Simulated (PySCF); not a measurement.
Gas-phase reaction: 4 C₂H₅OH + HCHO (formaldehyde) ⇌ C₄H₆ (butadiene) + 5 CH₃OH

Method: PySCF energies (xtb for GFN2) plus ideal-gas RRHO corrections (1 bar). 'Table' is the NASA 1993 thermochemical table (part measured, part estimated). S°(298 K) at PBE0/def2-TZVP differs from the NASA 1993 table for C₂H₅OH (-11 J/mol/K); whether the harmonic model or the table's entry is off was not settled. † marks an energy on the PBE0/def2-TZVP geometry and frequencies; other levels use their own. MP2 freezes the core. All species are closed-shell singlets. No R ln 2 is added for the mirror-image form of C₂H₅OH. MP2 isn't extrapolated to the basis-set limit; its ΔH°(298 K) is 203.9 kJ in def2-SVP and 166.6 kJ in def2-TZVPP. The harmonic model lacks anharmonicity and excited electronic states, which grow with temperature; levels with a mode under 35 cm⁻¹ are left out. Internal rotation in C₂H₅OH, C₄H₆ (butadiene), CH₃OH is treated as a harmonic vibration of one conformer, which makes the entropy rough.

```
level               ΔH°(298 K), kJ  minus table  ΔG°(1800 K), kJ
------------------  --------------  -----------  ---------------
table                        153.7            -            -80.7
GFN2-xTB                     170.3         16.6           -123.1
M06-2X/def2-TZVP†            159.6          5.9           -137.4
MP2/def2-TZVPP†              166.6         12.9           -130.4
PBE0/def2-TZVP               171.0         17.3           -126.0
LDA/def2-TZVP†               201.9         48.2            -95.1
ωB97M-V/def2-TZVP†           171.5         17.8           -125.5
ωB97X-V/def2-TZVP†           184.2         30.5           -112.8
```
